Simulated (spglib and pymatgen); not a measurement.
HfNi3: trigonal, a = 5.2192 Å, b = 5.2192 Å, c = 19.0841 Å, α = 90.00°, β = 90.00°, γ = 120.00°.

Task: Compute d for (201) and (1 -2 3) and their interplanar angle.

Result: d(201) = 2.244 Å, d(1 -2 3) = 2.414 Å, angle between normals 87.4°; both lie in the zone [2 -5 -4].

Task: Give the spacings of the planes (010) and (0 -1 1) and the angle between them.

Result: d(010) = 4.520 Å, d(0 -1 1) = 4.398 Å, angle between normals 166.7°; both lie in the zone [100].

Task: Compute d for (0 3 -1) and (-1 3 2) and their interplanar angle.

Result: d(0 3 -1) = 1.502 Å, d(-1 3 2) = 1.682 Å, angle between normals 24.0°; both lie in the zone [913].

The structure is the DFT-relaxed one (GGA, GGA+U or r2SCAN) of Materials Project entry mp-7285. (spglib and pymatgen; tolerance 0.01 Å.)
